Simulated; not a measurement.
The multiplicity is imposed and other spin states were not computed.

Species: [Ag(H2O)(OH)] (charge 0, multiplicity 1), formula H3AgO2.

### Question
How many basis functions does frozen-core CCSD(T)/def2-TZVPP // r2SCAN-D4/def2-SVP run with an electronic-structure code use, how many core orbitals are frozen, and how many electrons are correlated?

### Answer
160 basis functions and 2 frozen orbitals, which leaves 34 correlated electrons. Core time is of the order of minutes.
